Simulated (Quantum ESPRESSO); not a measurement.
Field gradients of SrCaCl₄ from a PBE PAW density (pw.x of a modified build of Quantum ESPRESSO, JTH datasets) with the all-electron reconstruction of Petrilli and co-workers, 25 Ha, k-mesh 4×4×6 through Γ:

```yaml
crystal:
  lattice:
    - [6.60039, -0.01251, 0.00000]
    - [-0.01251, 6.60039, 0.00000]
    - [0.00000, 0.00000, 4.33101]
  atoms:
    - { symbol: Sr, position: [0.50000, 0.50000, 0.50000] }
    - { symbol: Ca, position: [0.00000, 0.00000, 0.00000] }
    - { symbol: Cl, position: [0.70474, 0.70474, 0.00000] }
    - { symbol: Cl, position: [0.29526, 0.29526, 0.00000] }
    - { symbol: Cl, position: [0.81227, 0.18773, 0.50000] }
    - { symbol: Cl, position: [0.18773, 0.81227, 0.50000] }
```
The cell was made here from a computed Materials Project entry: one of 2 Ca replaced by Sr, cell and atoms relaxed (PBE without dispersion, pw.x of Quantum ESPRESSO, symmetry kept). The parent is CaCl2 in P4₂/mnm; whether this form has been observed was not checked. The swapped cell is a model, not a known phase. Stability against distortions was not tested.

Vzz is the sum of three terms, each taken along its main axis: the smooth valence density, the ions (nucleus and frozen core) with the augmentation charges of all other spheres, and the all-electron minus smooth density in the atom's own sphere. The split hangs on the datasets.  Cores are frozen. Against all-electron runs on small test molecules, this scheme's |Vzz| missed by −3 to −9 % on Cl. Sr, Ca had no test against all-electron runs. Where η passes 0.9 the sign of Vzz means little.

```csv
site,smooth valence density,ions and other spheres,own sphere,Vzz (a.u.)
Sr (atom 1),-0.061,0.061,[?],[?]
Ca (atom 2),0.073,-0.072,[?],[?]
"Cl2 (atoms 5, 6)",0.146,-0.177,[?],[?]
```

**Question.** Fill in the missing entries.

**Answer.** 
- Sr (atom 1), own sphere: -0.143
- Sr (atom 1), Vzz (a.u.): -0.144
- Ca (atom 2), own sphere: 0.136
- Ca (atom 2), Vzz (a.u.): 0.136
- Cl2 (atoms 5, 6), own sphere: -0.481
- Cl2 (atoms 5, 6), Vzz (a.u.): -0.512
